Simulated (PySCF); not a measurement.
Gas-phase reaction: 3 B2H6 + C6H6 + 3 C4H10 (isobutane) = 6 B(CH3)3

Method: PySCF energies plus ideal-gas RRHO corrections (1 bar). † marks an energy on the PBE0/def2-TZVP geometry and frequencies; other levels use their own. MP2 and CCSD(T) freeze the core. 6-31G* has spherical d functions here. All species are closed-shell singlets. Methyl groups turn as free rotors in B(CH3)3. MP2 isn't extrapolated to the basis-set limit; its ΔH°(298 K) is -446.4 kJ in def2-SVP and -458.0 kJ in def2-TZVPP. CCSD(T) isn't extrapolated to the basis-set limit. The harmonic model lacks anharmonicity and excited electronic states, which grow with temperature; levels with a mode under 35 cm⁻¹ are left out. Internal rotation in C4H10 (isobutane) is treated as a harmonic vibration of one conformer, which makes the entropy rough.

ΔH° and ΔS° at 298 K: CCSD(T)/def2-SVP† -442 kJ, 61 J/K; HF/6-31G* -593 kJ, 68 J/K; MP2/def2-SVP† -446 kJ, 61 J/K.

Problem. With the heat capacities included, give log10 K (1 bar) at 600, 800, 1000, 1200, 1600 K from CCSD(T)/def2-SVP†, HF/6-31G*, MP2/def2-SVP†.

Solution. 
```json
[
 {"T (K)": "600", "CCSD(T)/def2-SVP†": "41.8", "HF/6-31G*": "55.3", "MP2/def2-SVP†": "42.2"},
 {"T (K)": "800", "CCSD(T)/def2-SVP†": "32.1", "HF/6-31G*": "42.4", "MP2/def2-SVP†": "32.4"},
 {"T (K)": "1000", "CCSD(T)/def2-SVP†": "26.2", "HF/6-31G*": "34.5", "MP2/def2-SVP†": "26.5"},
 {"T (K)": "1200", "CCSD(T)/def2-SVP†": "22.2", "HF/6-31G*": "29.2", "MP2/def2-SVP†": "22.4"},
 {"T (K)": "1600", "CCSD(T)/def2-SVP†": "17.0", "HF/6-31G*": "22.3", "MP2/def2-SVP†": "17.1"}
]
```
